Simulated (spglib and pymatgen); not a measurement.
**Ho5(Ge5Rh2)2 in P4/mbm**

Space group P4/mbm (No. 127); a = 12.949 Å, b = 12.949 Å, c = 4.262 Å, α = 90.00°, β = 90.00°, γ = 90.00°

| atom | site | symmetry | x | y | z |
|---|---|---|---|---|---|
| Ho | 2a | 4/m.. | 0.0000 | 0.0000 | 0.0000 |
| Ho | 4h | m.2m | 0.3873 | 0.1127 | 0.5000 |
| Ho | 4h | m.2m | 0.1744 | 0.3256 | 0.5000 |
| Ge | 4g | m.2m | 0.0670 | 0.4330 | 0.0000 |
| Ge | 8i | m.. | 0.2008 | 0.1622 | 0.0000 |
| Ge | 8j | m.. | 0.0029 | 0.1579 | 0.5000 |
| Rh | 8i | m.. | 0.0208 | 0.2452 | 0.0000 |

**Question.** How many optical modes are there at Γ, of which symmetry, and which show in IR and Raman spectra?

**Answer.** Point group 4/mmm, 38 atoms in the primitive cell, 114 modes. Γ = 9A1g + 9A2g + 9B1g + 9B2g + 9Eg + 4A1u + 7A2u + 6B1u + 3B2u + 20Eu. Acoustic: A2u + Eu. IR active: 6A2u + 19Eu. Raman active: 9A1g + 9B1g + 9B2g + 9Eg. Silent: 9A2g + 4A1u + 6B1u + 3B2u. (Labels as in phonopy's character tables, standard setting.)

**Question.** Which tensor components does the point group allow?

**Answer.** 
```
Property                                                                                Value
------------------------  -------------------------------------------------------------------
Point group                                                                             4/mmm
Centre of inversion                                                                       yes
Chiral (Sohncke) group                                                                     no
Spontaneous polarisation                                                            forbidden
Dielectric tensor                                       2 independent; non-zero ε11, ε22, ε33
Piezoelectric tensor                                                                 all zero
Elastic tensor            6 independent; non-zero C11, C12, C13, C22, C23, C33, C44, C55, C66
```

(Cartesian frame: a along x, b in the xy plane; Voigt indices.)

Structure: Materials Project mp-21816, relaxed with DFT. Worked out with spglib and pymatgen to 0.01 Å.
